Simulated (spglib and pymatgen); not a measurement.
**SrInAu5 in I-4m2**

```cif
data_Au10In2Sr2
_chemical_formula_sum 'Sr2 In2 Au10'
_space_group_name_H-M_alt 'I-4m2'
_space_group_IT_number 119
_space_group_name_Hall 'I -4 -2'
_cell_length_a 7.27930
_cell_length_b 7.27930
_cell_length_c 5.49673
_cell_angle_alpha 90.000
_cell_angle_beta 90.000
_cell_angle_gamma 90.000
loop_
_atom_site_label
_atom_site_type_symbol
_atom_site_symmetry_multiplicity
_atom_site_Wyckoff_symbol
_atom_site_fract_x
_atom_site_fract_y
_atom_site_fract_z
_atom_site_occupancy
Sr1 Sr 2 a 0.00000 0.00000 0.00000 1
In1 In 2 d 0.50000 0.00000 0.25000 1
Au1 Au 8 g 0.30640 0.30640 0.00000 1
Au2 Au 2 c 0.00000 0.50000 0.25000 1
```

Do the factor-group analysis of the Γ-point phonons.

Point group -42m, 7 atoms in the primitive cell, 21 modes. Γ = A1 + 2A2 + B1 + 5B2 + 6E. Acoustic: B2 + E. IR active: 4B2 + 5E. Raman active: A1 + B1 + 4B2 + 5E. Silent: 2A2. (Labels as in phonopy's character tables, standard setting.)

Structure: Materials Project mp-1218230, relaxed with DFT. Worked out with spglib and pymatgen to 0.01 Å.
